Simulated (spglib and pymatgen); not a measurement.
```
CELL_PARAMETERS angstrom
      5.77600     0.00000     0.00000
      0.00000     5.63619     0.00000
     -2.02912     0.00000     8.75400
ATOMIC_POSITIONS crystal
  Hg 0.07630 0.24840 0.17310
  Hg 0.92370 0.74840 0.82690
  I  0.43050 0.76990 0.15090
  I  0.56950 0.26990 0.84910
  I  0.27220 0.73250 0.57240
  I  0.72780 0.23250 0.42760
  O  0.47780 0.42380 0.34310
  O  0.52220 0.92380 0.65690
  O  0.33490 0.99900 0.00840
  O  0.66510 0.49900 0.99160
  O  0.30340 0.91840 0.29690
  O  0.69660 0.41840 0.70310
  O  0.96770 0.43440 0.41840
  O  0.03230 0.93440 0.58160
  O  0.82840 0.08130 0.93250
  O  0.17160 0.58130 0.06750
  O  0.76510 0.07130 0.25650
  O  0.23490 0.57130 0.74350
```

**Question.** Compute the reciprocal basis b1, b2, b3 (a_i·b_j = 2π δ_ij).

**Answer.** rows in 1/Å:
```
1.0878  0.0000  0.2521
0.0000  1.1148  0.0000
0.0000  0.0000  0.7178
```

Zone volume 0.8704 Å⁻³.

**Question.** How many irreducible k-points remain of a Γ-centred 6×6×4 mesh, with time reversal?

**Answer.** 56 of 144.

The structure is the DFT-relaxed one (GGA, GGA+U or r2SCAN) of Materials Project entry mp-23407. Worked out with spglib and pymatgen to 0.01 Å.
